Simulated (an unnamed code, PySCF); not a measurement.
Isomers of C2H6N2O. Isolated molecules, 0 K electronic values unless said otherwise. One relaxed conformer stands for each flexible species; it need not be the lowest. Strings in code marks are SMILES.

Quantity: electronic energy of isomers of C2H6N2O relative to `NCNC=O`, in eV.

Level 1: frozen-core MP2/cc-pVTZ // r2SCAN-D4/def2-TZVP (unnamed code)
Level 2: B3LYP/6-31G* // r2SCAN-D4/def2-TZVP (PySCF)
Level 3: M06-2X/6-31G* // r2SCAN-D4/def2-TZVP (PySCF)
Level 4: HF/STO-3G // r2SCAN-D4/def2-TZVP (PySCF)

```json
[
 {"species": "`NC/N=C/O`", "level 2": "0.59", "level 3": "0.54", "level 4": "0.189"},
 {"species": "`[H]/N=C(\\N)CO` (N–C–C–O torsion -159°, C–C–O–H torsion 72°)", "level 2": "0.61", "level 3": "0.52", "level 4": "0.51"},
 {"species": "`C/N=C(\\N)O`", "level 2": "0.154", "level 3": "0.052", "level 4": "-0.114"},
 {"species": "`[H]/N=C/OCN`", "level 2": "0.76", "level 3": "0.71", "level 4": "0.47"},
 {"species": "`[H]/N=C(\\O)NC` (C–N–C–O torsion -171°, N–C–O–H torsion -2°)", "level 2": "0.240", "level 3": "0.147", "level 4": "0.040"}
]
```

**Question.** What does level 1 give for each, and how far do the other levels lie from it on average?

**Answer.** 
- `NC/N=C/O`: 0.48
- `[H]/N=C(\N)CO` (N–C–C–O torsion -159°, C–C–O–H torsion 72°): 0.372
- `C/N=C(\N)O`: 0.020
- `[H]/N=C/OCN`: 0.74
- `[H]/N=C(\O)NC` (C–N–C–O torsion -171°, N–C–O–H torsion -2°): 0.101
Mean absolute difference from level 1, which has limits of its own, over these rows (drawn at random from the members that have all these levels): level 2 0.127 eV, level 3 0.061 eV, level 4 0.180 eV.
